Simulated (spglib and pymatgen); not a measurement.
Space group Cmme (No. 67); a = 7.5448 Å, b = 11.4703 Å, c = 5.4634 Å, α = β = γ = 90.00°

```json
[
 {"atom": "Ba", "site": "4g", "symmetry": "mm2", "x": "0.0000", "y": "0.2500", "z": "0.5636"},
 {"atom": "Hf", "site": "4a", "symmetry": "222", "x": "0.2500", "y": "0.0000", "z": "0.0000"},
 {"atom": "F", "site": "16o", "symmetry": "1", "x": "0.1928", "y": "0.1254", "z": "0.2463"},
 {"atom": "F", "site": "8m", "symmetry": "m..", "x": "0.0000", "y": "0.5650", "z": "0.1563"}
]
```

The cell is strained by -3 % along [010]; perpendicular directions and fractional coordinates are kept.

**Question.** Which space group has the crystal after this change?

**Answer.** Orthorhombic, point group mmm (order 8, from 8), Pearson symbol oS32. Geometry alone; nothing is said of energy. Sites in one of the equivalent settings:

Space group Cmme (No. 67); a = 7.545 Å, b = 11.126 Å, c = 5.463 Å, α = 90.00°, β = 90.00°, γ = 90.00°

```json
[
 {"atom": "Ba", "site": "4g", "symmetry": "mm2", "x": "0.0000", "y": "0.2500", "z": "0.5636"},
 {"atom": "Hf", "site": "4a", "symmetry": "222", "x": "0.2500", "y": "0.0000", "z": "0.0000"},
 {"atom": "F", "site": "16o", "symmetry": "1", "x": "0.1928", "y": "0.1254", "z": "0.2463"},
 {"atom": "F", "site": "8m", "symmetry": "m..", "x": "0.0000", "y": "0.5650", "z": "0.1563"}
]
```

The structure is the DFT-relaxed one (GGA, GGA+U or r2SCAN) of Materials Project entry mp-1214420. Worked out with spglib and pymatgen to 0.01 Å.
